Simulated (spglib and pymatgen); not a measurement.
The cell below is in an arbitrary setting: basis, origin, orientation and order of atoms are not standard.

```
CELL_PARAMETERS angstrom
     -6.27933    -3.55214    -1.74001
      5.91173    -2.48294    -0.43926
      2.03255   -12.05182     1.44195
ATOMIC_POSITIONS crystal
  Cu 0.84910 0.62027 0.05590
  Cu 0.34910 0.12027 0.55590
  Cu 0.84910 0.12027 0.55590
  Fe 0.84910 0.62027 0.55590
  Fe 0.84910 0.12027 0.05590
  Fe 0.34910 0.12027 0.05590
  Fe 0.34910 0.62027 0.55590
  O  0.89525 0.85565 0.19898
  O  0.37371 0.12334 0.88821
  O  0.70295 0.11720 0.22359
  O  0.55987 0.52027 0.53436
  O  0.13833 0.72027 0.57744
  O  0.80295 0.38489 0.91282
  O  0.87064 0.30950 0.36667
  O  0.99525 0.12334 0.88821
  O  0.32449 0.11720 0.22359
  O  0.20602 0.30950 0.36667
  O  0.82756 0.93104 0.74513
  O  0.49218 0.93104 0.74513
  Yb 0.34910 0.62027 0.05590
```

Q: Determine the space group and list the independent atoms.

A: Cubic, point group m-3, Pearson symbol cI40; the primitive cell holds 20 atoms. Sites, in one of the equivalent choices of origin:

Space group Im-3 (No. 204); a = 7.421 Å, b = 7.421 Å, c = 7.421 Å, α = 90.00°, β = 90.00°, γ = 90.00°

```tsv
atom	site	symmetry	x	y	z
Yb	2a	m-3.	0.0000	0.0000	0.0000
Fe	8c	.-3.	0.2500	0.2500	0.2500
Cu	6b	mmm..	0.0000	0.0000	0.5000
O	24g	m..	0.0000	0.3108	0.1677
```

Structure: Materials Project mp-1190316, relaxed with DFT. Worked out with spglib and pymatgen to 0.01 Å.
